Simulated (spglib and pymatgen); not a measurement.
Space group Pnma (No. 62); a = 7.5958 Å, b = 4.5048 Å, c = 8.3716 Å, α = 90.00°, β = 90.00°, γ = 90.00°

```tsv
atom	site	symmetry	x	y	z
Eu	4c	.m.	0.0160	0.2500	0.3166
Mg	4c	.m.	0.1447	0.2500	0.9357
Si	4c	.m.	0.2230	0.7500	0.1106
```

Problem. List all atoms of the conventional cell.

Solution. 12 atoms, in fractional coordinates:

```json
[
 {"atom": "Eu", "x": "0.0160", "y": "0.2500", "z": "0.3166"},
 {"atom": "Eu", "x": "0.4840", "y": "0.7500", "z": "0.8166"},
 {"atom": "Eu", "x": "0.5160", "y": "0.2500", "z": "0.1834"},
 {"atom": "Eu", "x": "0.9840", "y": "0.7500", "z": "0.6834"},
 {"atom": "Mg", "x": "0.1447", "y": "0.2500", "z": "0.9357"},
 {"atom": "Mg", "x": "0.3553", "y": "0.7500", "z": "0.4357"},
 {"atom": "Mg", "x": "0.6447", "y": "0.2500", "z": "0.5643"},
 {"atom": "Mg", "x": "0.8553", "y": "0.7500", "z": "0.0643"},
 {"atom": "Si", "x": "0.2230", "y": "0.7500", "z": "0.1106"},
 {"atom": "Si", "x": "0.2770", "y": "0.2500", "z": "0.6106"},
 {"atom": "Si", "x": "0.7230", "y": "0.7500", "z": "0.3894"},
 {"atom": "Si", "x": "0.7770", "y": "0.2500", "z": "0.8894"}
]
```

Structure: Materials Project mp-1102652, relaxed with DFT. By spglib and pymatgen, symprec 0.01 Å.
